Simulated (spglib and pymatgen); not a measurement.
TaTlSe$_{3}$ in Pnma

Space group Pnma (No. 62); a = 9.842 Å, b = 3.651 Å, c = 15.346 Å, α = β = γ = 90.00°

| atom | site | symmetry | x | y | z |
|---|---|---|---|---|---|
| Ta | 4c | .m. | 0.1583 | 0.2500 | 0.5720 |
| Tl | 4c | .m. | 0.0009 | 0.2500 | 0.1720 |
| Se | 4c | .m. | 0.0289 | 0.2500 | 0.4035 |
| Se | 4c | .m. | 0.2438 | 0.2500 | 0.7185 |
| Se | 4c | .m. | 0.1889 | 0.2500 | 0.0022 |

The cell is strained by -3 % along [111]; perpendicular directions and fractional coordinates are kept.

Q: What space group results, and how do the sites split?

A: Triclinic, point group -1 (order 2, from 8), Pearson symbol aP20. Geometry alone; nothing is said of energy. Sites in one of the equivalent settings:

Space group P-1 (No. 2); a = 3.6465 Å, b = 9.7604 Å, c = 15.0336 Å, α = 91.52°, β = 90.56°, γ = 90.36°

| atom | site | symmetry | x | y | z |
|---|---|---|---|---|---|
| Ta | 2i | 1 | 0.7500 | 0.3417 | 0.0720 |
| Ta | 2i | 1 | 0.2500 | 0.1583 | 0.5720 |
| Tl | 2i | 1 | 0.2500 | 0.5009 | 0.3280 |
| Tl | 2i | 1 | 0.2500 | 0.0009 | 0.1720 |
| Se | 2i | 1 | 0.2500 | 0.5289 | 0.0965 |
| Se | 2i | 1 | 0.2500 | 0.0289 | 0.4035 |
| Se | 2i | 1 | 0.7500 | 0.2562 | 0.2185 |
| Se | 2i | 1 | 0.2500 | 0.2438 | 0.7185 |
| Se | 2i | 1 | 0.2500 | 0.6889 | 0.4978 |
| Se | 2i | 1 | 0.2500 | 0.1889 | 0.0022 |

Coordinates from mp-12027 of the Materials Project (computed, not measured). Worked out with spglib and pymatgen to 0.01 Å.
